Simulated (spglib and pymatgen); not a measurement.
# Ho$_{3}$Ga$_{9}$Pt$_{2}$ in Immm

Space group Immm (No. 71); a = 4.2764 Å, b = 9.6031 Å, c = 12.4880 Å, α = β = γ = 90.00°

```
atom  site  symmetry       x       y       z
----  ----  --------  ------  ------  ------
Ho      2a       mmm  0.0000  0.0000  0.0000
Ho      4i       mm2  0.0000  0.0000  0.3037
Ga      2d       mmm  0.0000  0.5000  0.0000
Ga      8l       m..  0.0000  0.3691  0.3438
Ga      8l       m..  0.0000  0.2816  0.1394
Pt      4h       m2m  0.0000  0.1910  0.5000
```

All Pt atoms are moved by 0.15 Å along [010], the rest is kept.

### Question
Give the symmetry of the changed crystal and its independent sites.

### Answer
Orthorhombic, point group mm2 (order 4, from 8), Pearson symbol oI28. Sites in one of the equivalent settings:

Space group Imm2 (No. 44); a = 4.276 Å, b = 12.488 Å, c = 9.603 Å, α = β = γ = 90.00°

```json
[
 {"atom": "Ho", "site": "2a", "symmetry": "mm2", "x": "0.0000", "y": "0.0000", "z": "0.0000"},
 {"atom": "Ho", "site": "4d", "symmetry": "m..", "x": "0.0000", "y": "0.3037", "z": "0.0000"},
 {"atom": "Ga", "site": "2a", "symmetry": "mm2", "x": "0.0000", "y": "0.0000", "z": "0.5000"},
 {"atom": "Ga", "site": "4d", "symmetry": "m..", "x": "0.0000", "y": "0.3438", "z": "0.3691"},
 {"atom": "Ga", "site": "4d", "symmetry": "m..", "x": "0.5000", "y": "0.1562", "z": "0.1309"},
 {"atom": "Ga", "site": "4d", "symmetry": "m..", "x": "0.0000", "y": "0.1394", "z": "0.2816"},
 {"atom": "Ga", "site": "4d", "symmetry": "m..", "x": "0.0000", "y": "0.1394", "z": "0.7184"},
 {"atom": "Pt", "site": "2b", "symmetry": "mm2", "x": "0.0000", "y": "0.5000", "z": "0.2066"},
 {"atom": "Pt", "site": "2b", "symmetry": "mm2", "x": "0.5000", "y": "0.0000", "z": "0.3246"}
]
```

The structure is the DFT-relaxed one (GGA, GGA+U or r2SCAN) of Materials Project entry mp-1104106. Analysis: spglib and pymatgen, 0.01 Å.
